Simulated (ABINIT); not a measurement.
Planning a run of ABINIT 10.8.3 on CdTe (F-43m). The input:

```
acell 3*1.0 Angstrom
rprim 
  0.000000000000 3.240000000000 3.240000000000
  3.240000000000 0.000000000000 3.240000000000
  3.240000000000 3.240000000000 0.000000000000
ntypat 2
znucl 48 52
natom 2
typat 1 2
xred 
  0.000000000000 0.000000000000 0.000000000000
  0.250000000000 0.250000000000 0.250000000000
pp_dirpath "pseudos"
pseudos "Cd.upf, Te.upf"
ecut 47
ngkpt 4 4 4
nshiftk 1
shiftk 0 0 0
kptopt 1
chksymbreak 0
istwfk *1
occopt 1
irdwfk 1
optdriver 3
nband 526
ecuteps 13.2
inclvkb 2
awtr 1
symchi 1
indata_prefix "in"
outdata_prefix "out"
tmpdata_prefix "tmp"
```

```sh
OMP_NUM_THREADS=1 mpirun -n 4 abinit run.abi > log
```

Question: Estimate wall time and host memory on 4 MPI ranks of Arm Neoverse V2, shared host.

It took 32 min; on shared hardware allow 16 min to 64 min. Peak host memory was 7.9 GiB.

[Paths, hosts, dates, memory and timing lines, banners, echoed tables and standing remarks are left out of the program output.]

[Logs are printed without paths, hosts, clocks, repeated set-up lines and the standing remarks that a program may print on its own settings, such as how far it seeks lower states.]

[Runs of the session that timed out or met a known fault of the program may be left out.]

[Hosts, paths, dates, database ids (printed as entryN), source tags and the programs' standing remarks are cut or masked in the printed files.]

[G0W0 gaps are taken among the corrected bands and points alone; a level outside them can change the order at an edge.]

[Where the unnamed code stands beside ABINIT at settings called matched, ABINIT's density can come from a denser mesh and the files from another edition; pairs whose starting gaps differed by over 0.03 eV were left out, so agreement reads better than it is.]
